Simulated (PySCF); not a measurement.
Gas-phase reaction: 3 InCH3 + 3 CH4 ⇌ 2 In(CH3)3 + InH3

Method: PySCF energies plus ideal-gas RRHO corrections (1 bar). † marks an energy on the PBE0/def2-TZVP geometry and frequencies; other levels use their own. MP2 freezes the core. All species are closed-shell singlets. In: scalar-relativistic def2 core potential, no spin-orbit coupling. Methyl groups turn as free rotors in In(CH3)3. InCH3, InH3: computed as isolated molecules; such fragments, hydroxides, amides, oligomers or adducts are transient or little studied in the gas. MP2 isn't extrapolated to the basis-set limit; its ΔH°(298 K) is 84.5 kJ in def2-SVP and 83.5 kJ in def2-TZVPP. The harmonic model lacks anharmonicity and excited electronic states, which grow with temperature; levels with a mode under 35 cm⁻¹ are left out. Soft modes under 120 cm⁻¹ make the harmonic entropy rough for In(CH3)3.

ΔH° and ΔS° at 298 K: HF/def2-TZVP† 166 kJ, -365 J/K; MP2/def2-TZVPP† 83 kJ, -365 J/K; PBE/def2-SVP 135 kJ, -364 J/K; PBE0/def2-SVP† 114 kJ, -365 J/K; PBE0/def2-TZVP 101 kJ, -365 J/K.

Task: With the heat capacities included, give log10 K (1 bar) at 600, 800, 1200, 1600, 2000 K from HF/def2-TZVP†, MP2/def2-TZVPP†, PBE/def2-SVP, PBE0/def2-SVP†, PBE0/def2-TZVP.

Result: 
```
T (K)  HF/def2-TZVP†  MP2/def2-TZVPP†  PBE/def2-SVP  PBE0/def2-SVP†  PBE0/def2-TZVP
-----  -------------  ---------------  ------------  --------------  --------------
600            -33.3            -26.1         -30.5           -28.7           -27.6
800            -29.4            -24.0         -27.3           -26.0           -25.2
1200           -25.3            -21.7         -23.8           -23.0           -22.4
1600           -23.0            -20.4         -21.9           -21.3           -20.9
2000           -21.6            -19.5         -20.7           -20.2           -19.9
```
